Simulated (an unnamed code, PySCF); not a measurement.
Isomers of C4H8: 1 is C=C(C)C, 2 is C/C=C/C; one conformer of each (the lowest of an xTB search), B3LYP-D3(BJ)/def2-TZVP minima.
Isomer 1 (charge 0, multiplicity 1):
```xyz
12

C      0.9348    -1.1360    -0.4810
C      0.1315    -0.1598    -0.0676
C     -1.3636    -0.2539    -0.1746
C      0.6595     1.1096     0.5369
H      0.5420    -2.0472    -0.9152
H      2.0118    -1.0564    -0.3989
H     -1.6791    -1.1978    -0.6181
H     -1.8296    -0.1630     0.8114
H     -1.7611     0.5637    -0.7838
H      0.2707     1.2475     1.5505
H      1.7481     1.1139     0.5828
H      0.3351     1.9795    -0.0424
```
Isomer 2 (charge 0, multiplicity 1):
| atom | x (Å) | y (Å) | z (Å) |
|---|---|---|---|
| C | 1.9345 | -0.0712 | -0.2318 |
| C | 0.5701 | -0.0693 | 0.3822 |
| C | -0.5701 | 0.0691 | -0.2850 |
| C | -1.9345 | 0.0712 | 0.3291 |
| H | 1.8841 | 0.0568 | -1.3142 |
| H | 2.4606 | -1.0078 | -0.0244 |
| H | 2.5538 | 0.7328 | 0.1771 |
| H | 0.5288 | -0.1923 | 1.4627 |
| H | -0.5288 | 0.1921 | -1.3655 |
| H | -2.5539 | -0.7327 | -0.0799 |
| H | -2.4605 | 1.0079 | 0.1216 |
| H | -1.8841 | -0.0568 | 1.4114 |

No zero-point or thermal terms.

Rows in STO-3G carry no dispersion term and start afresh at each structure.

Programs: the unnamed code with Gaussian orbitals; PySCF for STO-3G rows, the dispersion terms. Values without a source in brackets are computed.

Question: One of these levels gives 0.82 kcal/mol for the electronic energy of isomer 2 less that of isomer 1. Which?
(A) HF/STO-3G
(B) revPBE-D3(BJ)/def2-TZVPP
(C) PBE/def2-TZVPP

Answer: B, revPBE-D3(BJ)/def2-TZVPP. The others give -0.26 (HF/STO-3G), 0.38 (PBE/def2-TZVPP)
